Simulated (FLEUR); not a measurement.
Worked example: self-consistent single point of MgSe (P1, 2 atoms in the cell) in FLEUR.

Method of the run: PBE, all-electron FLAPW (FLEUR), scalar-relativistic valence run with FLEUR.

The change in words: atoms moved at random. Reference geometry:
```
CELL_PARAMETERS angstrom
      0.00000     2.73000     2.73000
      2.73000     0.00000     2.73000
      2.73000     2.73000     0.00000
ATOMIC_POSITIONS crystal
  Mg 0.00000 0.00000 0.00000
  Se 0.50000 0.50000 0.50000
```

Reference input (self-consistent single point, DFT, PBE, all-electron FLAPW (FLEUR), scalar-relativistic valence): Kmax = 4.3 1/bohr; GmaxXC = 12.9 1/bohr; xcFunctional = pbe; jspins = 1; l_soc = F; mode = hist; fermiSmearingEnergy = 0.00036749 Htr; mesh (inpgen div1-3) = 8 8 8; inpgen gamma flag = true; Gmax = 12.9 1/bohr; numbands = 0; maxIterBroyd = 25. This run's input differs from it in these lines:

```diff
@@ -10,4 +10,4 @@
 2
-12 0.0000000000 0.0000000000 0.0000000000
-34 0.5000000000 0.5000000000 0.5000000000
+12 0.0180610000 -0.0012150000 -0.0143360000
+34 0.4819390000 0.5012150000 0.5143360000
 
@@ -76,3 +76,3 @@
       <atomGroup species="Magnesium (Mg)">
-         <relPos label="                   1">.0000000000 .0000000000 .0000000000</relPos>
+         <relPos label="                   1">.0180610000 -.0012150000 -.0143360000</relPos>
          <force calculate="T" relaxXYZ="TTT"/>
@@ -80,3 +80,3 @@
       <atomGroup species="Selenium (Se)">
-         <relPos label="                   2">1.000/2.000 1.000/2.000 1.000/2.000</relPos>
+         <relPos label="                   2">.4819390000 -.4987850000 -.4856640000</relPos>
          <force calculate="T" relaxXYZ="TTT"/>
```

Log, with long lists cut:

```
 Iteration:     1   Distance:       5.75244037 me/bohr^3
 Iteration:     2   Distance:       5.29173162 me/bohr^3
 Iteration:     3   Distance:       2.49228886 me/bohr^3
 Iteration:     4   Distance:       0.98543540 me/bohr^3
 Iteration:     5   Distance:       0.98096309 me/bohr^3
   [... 6 lines left out ...]
 Iteration:    12   Distance:       0.00044554 me/bohr^3
 Iteration:    13   Distance:       0.00012111 me/bohr^3
 Iteration:    14   Distance:       0.00001085 me/bohr^3
 Iteration:    15   Distance:       0.00000989 me/bohr^3
 Reset of history
 Run finished successfully
 Stop message:
   Structural relaxation: new displacements generated

[file out, last iteration]
             iter=     16
[...]
          total density-effective poten   -4.1988459156E+03
          total charge density-energy d   -1.0457580721E+02
 Updated energy parameters for spin:           1
[...]
 fermi energy and band-weighting factors:

[...]
FERMIE:
          first approx. to ef    (T=0)  :   0.195108 htr   (energy of the highest occ. eigenvalue)
          number of occ. states  (T=0)  :       3380
          first approx. to seigv (T=0)  : -28.082978 htr
          sum of weights of occ. states :  13.000000
          sum of semicore charge        :   0.000000 e
FERHIS:  Fermi-Energy by histogram:
          bandgap                     :   0.073446 htr
   [... lines left out ...]
          charge neutrality (T=0)     :   0.000000    (zero if the highest occ. eigenvalue is "entirely" occupied)
 Direct bandgap for spin            1 :    9.8035669328199904E-002  Htr
 ---->    free energy=                     -2630.6603286857 htr
   [... lines left out ...]
      extrapolation for T->0
 ---->    total electron energy=           -2630.6603286857 htr
 ***** TOTAL FORCES ON ATOMS *****
 TOTAL FORCE FOR ATOM TYPE=  1  X= -0.080   Y=  0.019   Z=  0.087
                       FX_TOT= 0.004286 FY_TOT=-0.000968 FZ_TOT=-0.004692
 TOTAL FORCE FOR ATOM TYPE=  2  X= -5.079   Y= -0.019   Z= -0.087
                       FX_TOT=-0.004267 FY_TOT= 0.000964 FZ_TOT= 0.004671
```

The run converged in 15 iterations. FLEUR gives forces in its relaxation mode, with a further iteration, so its stop message speaks of a relaxation. Against the reference run the free energy goes up by 10.3 meV/atom and the gap on the mesh hardly changes (1.996 to 1.999 eV).

The starting cell has typed, rounded lattice constants, without a prior relaxation at this level. For this run, on top of that: atoms moved at random. Values depend on the basis (sphere radii, cutoffs, local orbitals), which need not be converged.

Cost on one core of a shared machine: roughly 10 min.
